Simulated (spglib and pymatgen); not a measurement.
# EuPd3S4 in Pm-3n

Space group Pm-3n (No. 223); a = 6.7097 Å, b = 6.7097 Å, c = 6.7097 Å, α = 90.00°, β = 90.00°, γ = 90.00°

```tsv
atom	site	symmetry	x	y	z
Eu	2a	m-3.	0.0000	0.0000	0.0000
Pd	6c	-4m.2	0.0000	0.5000	0.2500
S	8e	.32	0.2500	0.2500	0.2500
```

Question: Generate every atomic position in the conventional cell.

Answer: 16 atoms, in fractional coordinates:

```tsv
atom	x	y	z
Eu	0.0000	0.0000	0.0000
Eu	0.5000	0.5000	0.5000
Pd	0.0000	0.5000	0.2500
Pd	0.0000	0.5000	0.7500
Pd	0.2500	0.0000	0.5000
Pd	0.5000	0.2500	0.0000
Pd	0.5000	0.7500	0.0000
Pd	0.7500	0.0000	0.5000
S	0.2500	0.2500	0.2500
S	0.2500	0.2500	0.7500
S	0.2500	0.7500	0.2500
S	0.2500	0.7500	0.7500
S	0.7500	0.2500	0.2500
S	0.7500	0.2500	0.7500
S	0.7500	0.7500	0.2500
S	0.7500	0.7500	0.7500
```

The structure is the DFT-relaxed one (GGA, GGA+U or r2SCAN) of Materials Project entry mp-20961. By spglib and pymatgen, symprec 0.01 Å.
